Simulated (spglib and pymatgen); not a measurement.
```yaml
crystal:
  lattice:
    - [-1.93531, 1.93531, 4.88354]
    - [1.93531, -1.93531, 4.88354]
    - [1.93531, 1.93531, -4.88354]
  atoms:
    - { symbol: Gd, position: [0.00000, 0.00000, 0.00000] }
    - { symbol: Co, position: [0.25000, 0.75000, 0.50000] }
    - { symbol: Co, position: [0.75000, 0.25000, 0.50000] }
    - { symbol: Si, position: [0.36952, 0.36952, 0.00000] }
    - { symbol: Si, position: [0.63048, 0.63048, 0.00000] }
```

### Question
Compute the reciprocal basis b1, b2, b3 (a_i·b_j = 2π δ_ij).

### Answer
rows in 1/Å:
```
0.0000  1.6233  0.6433
1.6233  0.0000  0.6433
1.6233  1.6233  0.0000
```

Zone volume 3.390 Å⁻³.

### Question
Reduce the Γ-centred 8×8×8 Monkhorst–Pack mesh by symmetry and time reversal: how many points are left?

### Answer
59 of 512.

The structure is the DFT-relaxed one (GGA, GGA+U or r2SCAN) of Materials Project entry mp-542985. Worked out with spglib and pymatgen to 0.01 Å.
